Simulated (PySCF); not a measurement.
Gas-phase reaction: SiCl₂F₂ + 2 O + 2 H ⇌ SiF₂(OH)₂ + Cl₂

Computed with PySCF (xtb for GFN2) and rigid-rotor harmonic-oscillator thermochemistry at 1 bar. † marks an energy on the PBE0/def2-TZVP geometry and frequencies; other levels use their own. MP2 and CCSD(T) freeze the core. Open shells (unrestricted): O (multiplicity 3), H (multiplicity 2); the rest are closed-shell singlets. GFN2 has no spin-polarisation term. Spin-orbit splitting is ignored; it lowers the true energy and changes the entropy of O. B3LYP is the form with VWN-RPA correlation. SiF₂(OH)₂: computed as isolated molecules; such fragments, hydroxides, amides, oligomers or adducts are transient or little studied in the gas. MP2 isn't extrapolated to the basis-set limit. CCSD(T) isn't extrapolated to the basis-set limit.

```
level                ΔH°(298 K), kJ
-------------------  --------------
B3LYP/def2-TZVP†                  ?
CCSD(T)/def2-TZVPP†           -1232
GFN2-xTB                      -2139
HF/def2-TZVP†                  -733
MP2/def2-SVP†                     ?
LDA/def2-TZVP†                    ?
ωB97X-V/def2-TZVP†            -1250
```

Problem. Complete the blanks.

Solution. 
- B3LYP/def2-TZVP†, ΔH°(298 K), kJ: -1258
- MP2/def2-SVP†, ΔH°(298 K), kJ: -1148
- LDA/def2-TZVP†, ΔH°(298 K), kJ: -1536
